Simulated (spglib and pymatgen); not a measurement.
Space group P4/mbm (No. 127); a = b = 8.4346 Å, c = 6.0920 Å, α = β = γ = 90.00°

```tsv
atom	site	symmetry	x	y	z
K	4h	m.2m	0.1855	0.3145	0.5000
K	2a	4/m..	0.0000	0.0000	0.0000
Re	2d	m.mm	0.0000	0.5000	0.0000
Cl	2b	4/m..	0.5000	0.5000	0.5000
F	8k	..m	0.3875	0.1125	0.2411
F	4g	m.2m	0.1667	0.3333	0.0000
```

List all atoms of the conventional cell.

22 atoms, in fractional coordinates:

```
atom       x       y       z
----  ------  ------  ------
K     0.1855  0.3145  0.5000
K     0.3145  0.8145  0.5000
K     0.6855  0.1855  0.5000
K     0.8145  0.6855  0.5000
K     0.0000  0.0000  0.0000
K     0.5000  0.5000  0.0000
Re    0.0000  0.5000  0.0000
Re    0.5000  0.0000  0.0000
Cl    0.0000  0.0000  0.5000
Cl    0.5000  0.5000  0.5000
F     0.1125  0.6125  0.2411
F     0.1125  0.6125  0.7589
F     0.3875  0.1125  0.2411
F     0.3875  0.1125  0.7589
F     0.6125  0.8875  0.2411
F     0.6125  0.8875  0.7589
F     0.8875  0.3875  0.2411
F     0.8875  0.3875  0.7589
F     0.1667  0.3333  0.0000
F     0.3333  0.8333  0.0000
F     0.6667  0.1667  0.0000
F     0.8333  0.6667  0.0000
```

The structure is the DFT-relaxed one (GGA, GGA+U or r2SCAN) of Materials Project entry mp-557125. By spglib and pymatgen, symprec 0.01 Å.
